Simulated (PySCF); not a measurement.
Gas-phase reaction: 3 SiH3I ⇌ SiHI3 + 2 SiH + 6 H

Energies from PySCF, thermal terms from the rigid-rotor harmonic-oscillator model, ideal gas at 1 bar. The comparison is the NASA 1993 polynomial table, which mixes measured and estimated data. † marks an energy on the PBE0/def2-TZVP geometry and frequencies. MP2 freezes the core. Open shells (unrestricted): SiH (multiplicity 2), H (multiplicity 2); the rest are closed-shell singlets. Spin-orbit splitting is ignored; it lowers the true energy and changes the entropy of SiH. I: scalar-relativistic def2 core potential, no spin-orbit coupling. MP2 isn't extrapolated to the basis-set limit. The table's entry may be an old estimate for SiH3I, SiHI3, SiH (not checked at source).

MP2/def2-SVP† gives ΔH°(298 K) = 1854.2 kJ.

Task: What does MP2/def2-TZVPP† give, and where does the table lie?

Result: MP2/def2-TZVPP†: 1923.1 kJ. Table: 1993.1 kJ.
